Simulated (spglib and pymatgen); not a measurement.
## LiMgVO$_{4}$ in Cmcm

Space group Cmcm (No. 63); a = 5.7139 Å, b = 8.7143 Å, c = 6.3233 Å, α = β = γ = 90.00°

```tsv
atom	site	symmetry	x	y	z
Li	4c	m2m	0.0000	0.1627	0.7500
Mg	4b	2/m..	0.0000	0.5000	0.0000
V	4c	m2m	0.0000	0.1458	0.2500
O	8f	m..	0.0000	0.2601	0.0294
O	8g	..m	0.2458	0.0198	0.2500
```

Q: Do the factor-group analysis of the Γ-point phonons.

A: Point group mmm, 14 atoms in the primitive cell, 42 modes. Γ = 6Ag + 5B1g + 2B2g + 5B3g + 3Au + 7B1u + 8B2u + 6B3u. Acoustic: B1u + B2u + B3u. IR active: 6B1u + 7B2u + 5B3u. Raman active: 6Ag + 5B1g + 2B2g + 5B3g. Silent: 3Au. (Labels as in phonopy's character tables, standard setting.)

Structure: Materials Project mp-560157, relaxed with DFT. Analysis: spglib and pymatgen, 0.01 Å.
